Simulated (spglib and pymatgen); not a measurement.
# CdCu$_{2}$: one structure

```yaml
crystal:
  lattice:
    - [5.00166, 0.00000, 0.00000]
    - [-2.50083, 4.33156, 0.00000]
    - [0.00000, 0.00000, 15.90301]
  atoms:
    - { symbol: Cd, position: [0.33333, 0.66667, 0.84439] }
    - { symbol: Cd, position: [0.66667, 0.33333, 0.15561] }
    - { symbol: Cd, position: [0.66667, 0.33333, 0.34439] }
    - { symbol: Cd, position: [0.33333, 0.66667, 0.65561] }
    - { symbol: Cd, position: [0.00000, 0.00000, 0.59434] }
    - { symbol: Cd, position: [0.00000, 0.00000, 0.40566] }
    - { symbol: Cd, position: [0.00000, 0.00000, 0.09434] }
    - { symbol: Cd, position: [0.00000, 0.00000, 0.90566] }
    - { symbol: Cu, position: [0.83545, 0.67090, 0.75000] }
    - { symbol: Cu, position: [0.16455, 0.32910, 0.25000] }
    - { symbol: Cu, position: [0.16455, 0.83545, 0.25000] }
    - { symbol: Cu, position: [0.83545, 0.16455, 0.75000] }
    - { symbol: Cu, position: [0.32910, 0.16455, 0.75000] }
    - { symbol: Cu, position: [0.67090, 0.83545, 0.25000] }
    - { symbol: Cu, position: [0.66667, 0.33333, 0.87476] }
    - { symbol: Cu, position: [0.33333, 0.66667, 0.12524] }
    - { symbol: Cu, position: [0.33333, 0.66667, 0.37476] }
    - { symbol: Cu, position: [0.66667, 0.33333, 0.62524] }
    - { symbol: Cu, position: [0.50000, 0.00000, 0.50000] }
    - { symbol: Cu, position: [0.50000, 0.50000, 0.00000] }
    - { symbol: Cu, position: [0.00000, 0.50000, 0.50000] }
    - { symbol: Cu, position: [0.50000, 0.00000, 0.00000] }
    - { symbol: Cu, position: [0.50000, 0.50000, 0.50000] }
    - { symbol: Cu, position: [0.00000, 0.50000, 0.00000] }
```

Question: Convert this structure to an XYZ file.

Answer: 
```xyz
24
Lattice="5.0017 0.0000 0.0000 -2.5008 4.3316 0.0000 0.0000 0.0000 15.9030" Properties=species:S:1:pos:R:3 pbc="T T T"
Cd     0.0000     2.8877    13.4283
Cd     2.5008     1.4439     2.4747
Cd     2.5008     1.4439     5.4768
Cd     0.0000     2.8877    10.4262
Cd     0.0000     0.0000     9.4518
Cd     0.0000     0.0000     6.4512
Cd     0.0000     0.0000     1.5003
Cd     0.0000     0.0000    14.4027
Cu     2.5008     2.9060    11.9273
Cu     0.0000     1.4255     3.9758
Cu    -1.2663     3.6188     3.9758
Cu     3.7671     0.7128    11.9273
Cu     1.2345     0.7128    11.9273
Cu     1.2663     3.6188     3.9758
Cu     2.5008     1.4439    13.9113
Cu     0.0000     2.8877     1.9917
Cu     0.0000     2.8877     5.9598
Cu     2.5008     1.4439     9.9432
Cu     2.5008     0.0000     7.9515
Cu     1.2504     2.1658     0.0000
Cu    -1.2504     2.1658     7.9515
Cu     2.5008     0.0000     0.0000
Cu     1.2504     2.1658     7.9515
Cu    -1.2504     2.1658     0.0000
```

The structure is the DFT-relaxed one (GGA, GGA+U or r2SCAN) of Materials Project entry mp-568315. Analysis: spglib and pymatgen, 0.01 Å.
